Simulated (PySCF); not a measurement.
Gas-phase reaction: 2 CH3CF3 + 2 C = 3 CH2CF2

Energies from PySCF (xtb for GFN2), thermal terms from the rigid-rotor harmonic-oscillator model, ideal gas at 1 bar. † marks an energy on the PBE0/def2-TZVP geometry and frequencies; other levels use their own. Open shells (unrestricted): C (multiplicity 3, electronic degeneracy 9); the rest are closed-shell singlets. GFN2 has no spin-polarisation term. Spin-orbit splitting is ignored; it lowers the true energy and changes the entropy of C. B3LYP is the form with VWN-RPA correlation. The harmonic model lacks anharmonicity and excited electronic states, which grow with temperature; levels with a mode under 35 cm⁻¹ are left out. Internal rotation in CH3CF3 is treated as a harmonic vibration of one conformer, which makes the entropy rough.

```json
[
 {"level": "B3LYP/def2-TZVP†", "ΔE electronic, kJ": "-1018", "ΔH°(298 K), kJ": "-1009", "ΔS°(298 K), J/K": "-95", "ΔG°(2000 K), kJ": "-789"},
 {"level": "BLYP/def2-TZVP†", "ΔE electronic, kJ": "-1059", "ΔH°(298 K), kJ": "-1050", "ΔS°(298 K), J/K": "-95", "ΔG°(2000 K), kJ": "-830"},
 {"level": "GFN2-xTB", "ΔE electronic, kJ": "-1477", "ΔH°(298 K), kJ": "-1468", "ΔS°(298 K), J/K": "-99", "ΔG°(2000 K), kJ": "-1241"},
 {"level": "M06-2X/def2-TZVP†", "ΔE electronic, kJ": "-999", "ΔH°(298 K), kJ": "-990", "ΔS°(298 K), J/K": "-95", "ΔG°(2000 K), kJ": "-770"},
 {"level": "PBE/def2-SVP", "ΔE electronic, kJ": "-1107", "ΔH°(298 K), kJ": "-1100", "ΔS°(298 K), J/K": "-93", "ΔG°(2000 K), kJ": "-885"},
 {"level": "PBE0/def2-SVP†", "ΔE electronic, kJ": "-1029", "ΔH°(298 K), kJ": "-1020", "ΔS°(298 K), J/K": "-95", "ΔG°(2000 K), kJ": "-800"},
 {"level": "r2SCAN/def2-TZVP†", "ΔE electronic, kJ": "-1009", "ΔH°(298 K), kJ": "-1000", "ΔS°(298 K), J/K": "-95", "ΔG°(2000 K), kJ": "-780"},
 {"level": "ωB97M-V/def2-TZVP†", "ΔE electronic, kJ": "-996", "ΔH°(298 K), kJ": "-987", "ΔS°(298 K), J/K": "-95", "ΔG°(2000 K), kJ": "-767"},
 {"level": "ωB97X-V/def2-TZVP†", "ΔE electronic, kJ": "-977", "ΔH°(298 K), kJ": "-969", "ΔS°(298 K), J/K": "-95", "ΔG°(2000 K), kJ": "-749"}
]
```
ΔH° is lowest at GFN2-xTB and highest at ωB97X-V/def2-TZVP†. No reference value is set beside these.
